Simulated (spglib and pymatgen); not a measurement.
Dy2(NiB2)3 in Cmmm

Space group Cmmm (No. 65); a = 7.6797 Å, b = 8.6431 Å, c = 3.4719 Å, α = β = γ = 90.00°

| atom | site | symmetry | x | y | z |
|---|---|---|---|---|---|
| Dy | 4i | m2m | 0.0000 | 0.2765 | 0.0000 |
| Ni | 2d | mmm | 0.5000 | 0.5000 | 0.5000 |
| Ni | 4g | 2mm | 0.2260 | 0.0000 | 0.0000 |
| B | 8q | ..m | 0.2348 | 0.1500 | 0.5000 |
| B | 4h | 2mm | 0.1135 | 0.5000 | 0.5000 |

In the conventional cell, repeated periodically, the Ni atom at (0.5000, 0.5000, 0.5000) of the first cell is removed; no atom relaxes.

Task: What space group results, and how do the sites split?

Result: Orthorhombic, point group mmm (order 8, from 8), Pearson symbol oP21. Sites in one of the equivalent settings:

Space group Pmmm (No. 47); a = 3.4719 Å, b = 7.6797 Å, c = 8.6431 Å, α = β = γ = 90.00°

| atom | site | symmetry | x | y | z |
|---|---|---|---|---|---|
| Dy | 2r | mm2 | 0.0000 | 0.5000 | 0.2235 |
| Ni | 1b | mmm | 0.5000 | 0.0000 | 0.0000 |
| Ni | 2m | m2m | 0.0000 | 0.2260 | 0.0000 |
| B | 4v | m.. | 0.5000 | 0.2348 | 0.1500 |
| B | 2o | m2m | 0.5000 | 0.3865 | 0.0000 |
| Dy | 2q | mm2 | 0.0000 | 0.0000 | 0.2765 |
| Ni | 2n | m2m | 0.0000 | 0.2740 | 0.5000 |
| B | 4v | m.. | 0.5000 | 0.2652 | 0.3500 |
| B | 2p | m2m | 0.5000 | 0.1135 | 0.5000 |

Coordinates from mp-1103438 of the Materials Project (computed, not measured). Analysis: spglib and pymatgen, 0.01 Å.
